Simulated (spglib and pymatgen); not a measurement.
```cif
data_Ge4Rh4Sc4
_chemical_formula_sum 'Sc4 Ge4 Rh4'
_space_group_name_H-M_alt 'Pnma'
_space_group_IT_number 62
_space_group_name_Hall '-P 2ac 2n'
_cell_length_a 6.54834
_cell_length_b 4.13038
_cell_length_c 7.40258
_cell_angle_alpha 90.000
_cell_angle_beta 90.000
_cell_angle_gamma 90.000
loop_
_atom_site_label
_atom_site_type_symbol
_atom_site_symmetry_multiplicity
_atom_site_Wyckoff_symbol
_atom_site_fract_x
_atom_site_fract_y
_atom_site_fract_z
_atom_site_occupancy
Sc1 Sc 4 c 0.01227 0.25000 0.30490 1
Ge1 Ge 4 c 0.22129 0.75000 0.11435 1
Rh1 Rh 4 c 0.15611 0.25000 0.93819 1
```

### Question
Decompose the zone-centre vibrations into irreducible representations and say which are IR or Raman active.

### Answer
Point group mmm, 12 atoms in the primitive cell, 36 modes. Γ = 6Ag + 3B1g + 6B2g + 3B3g + 3Au + 6B1u + 3B2u + 6B3u. Acoustic: B1u + B2u + B3u. IR active: 5B1u + 2B2u + 5B3u. Raman active: 6Ag + 3B1g + 6B2g + 3B3g. Silent: 3Au. (Labels as in phonopy's character tables, standard setting.)

Coordinates from mp-1095247 of the Materials Project (computed, not measured). Analysis: spglib and pymatgen, 0.01 Å.
